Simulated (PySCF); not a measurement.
# From computed data to an observable: refractive index and permittivity of the vapour

C₂H₃BO₃, SMILES O1CC(B1O)=O.

Geometry: TPSSh-D3(BJ)/def2-SVP. The structure was generated by enumeration, and PubChem lists no compound with its InChIKey, so it may never have been made. One conformer was computed; it need not be the lowest.

M06-2X/def2-TZVP (PySCF) gives a mean static polarisability of 42.7 bohr³ and a dipole moment of 0.30 D. Take an ideal gas at 298.15 K and 0.1 bar, whether or not the substance is that volatile.

**Question.** Work out n − 1 in the optical limit and the static ε − 1.

**Answer.** 
Polarisability volume α' = 42.7 × 0.148185 = 6.33 Å³. Number density N = p/kT = 2.43e-6 Å⁻³.
Dilute limit of Lorentz–Lorenz: n − 1 = 2π N α' = 9.7e-5.
Orientation term of Debye: μ²/(3kT) = 8.098 Å³ × μ²(D²) = 0.73 Å³.
ε − 1 = 4π N (α' + μ²/3kT) = 0.00022. Orientation of the dipole supplies 10 % of the static response; it can't follow optical fields. Vibrational polarisation and dispersion are left out.
